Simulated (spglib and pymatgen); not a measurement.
HoEr structure problem

```cif
data_ErHo
_chemical_formula_sum 'Ho1 Er1'
_space_group_name_H-M_alt 'P-6m2'
_space_group_IT_number 187
_space_group_name_Hall 'P -6 2'
_cell_length_a 3.56291
_cell_length_b 3.56291
_cell_length_c 5.72148
_cell_angle_alpha 90.000
_cell_angle_beta 90.000
_cell_angle_gamma 120.000
loop_
_atom_site_label
_atom_site_type_symbol
_atom_site_symmetry_multiplicity
_atom_site_Wyckoff_symbol
_atom_site_fract_x
_atom_site_fract_y
_atom_site_fract_z
_atom_site_occupancy
Ho1 Ho 1 a 0.00000 0.00000 0.00000 1
Er1 Er 1 d 0.33333 0.66667 0.50000 1
```

### Question
Which lines does a powder of this crystal give with neutron radiation (λ = 1.5401 Å)?

### Answer
Simulated powder pattern, neutron, λ = 1.5401 Å (kinematic, ideal powder, no thermal factors, coherent scattering alone; the 30 strongest lines at most, above 1 %, up to 2θ = 90°):

```csv
2θ (°),d (Å),I/Imax (%),hkl
28.90,3.086,21,(1 0 -1 0)
31.23,2.861,25,(0002)
32.94,2.716,100,(1 0 -1 1)
43.07,2.098,21,(1 0 -1 2)
51.22,1.781,31,(1 1 -2 0)
56.68,1.622,39,(1 0 -1 3)
59.88,1.543,6.0,(2 0 -2 0)
61.22,1.512,46,(1 1 -2 2)
62.26,1.490,34,(2 0 -2 1)
65.14,1.430,7.0,(0004)
69.09,1.358,9.7,(2 0 -2 2)
72.80,1.298,9.1,(1 0 -1 4)
79.88,1.199,24,(2 0 -2 3)
82.64,1.166,7.9,(2 1 -3 0)
84.73,1.143,46,(2 1 -3 1)
87.33,1.115,30,(1 1 -2 4)
```

Coordinates from mp-1223785 of the Materials Project (computed, not measured). By spglib and pymatgen, symprec 0.01 Å.
